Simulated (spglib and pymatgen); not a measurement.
**Lu2InNi2: a form to analyse**

```
CELL_PARAMETERS angstrom
      1.91447    -6.99452     0.00000
      1.91447     6.99452     0.00000
      0.00000     0.00000     3.53320
ATOMIC_POSITIONS crystal
  Lu 0.36011 0.63989 0.50000
  Lu 0.63989 0.36011 0.50000
  In 0.00000 0.00000 0.00000
  Ni 0.19844 0.80156 0.00000
  Ni 0.80156 0.19844 0.00000
```

Compute the reciprocal basis b1, b2, b3 (a_i·b_j = 2π δ_ij).

rows in 1/Å:
```
 1.6410  -0.4492   0.0000
 1.6410   0.4492   0.0000
 0.0000   0.0000   1.7783
```

Zone volume 2.621 Å⁻³.

How many irreducible k-points remain of a Γ-centred 9×9×9 mesh, with time reversal?

125 of 729.

Coordinates from mp-1068243 of the Materials Project (computed, not measured). By spglib and pymatgen, symprec 0.01 Å.
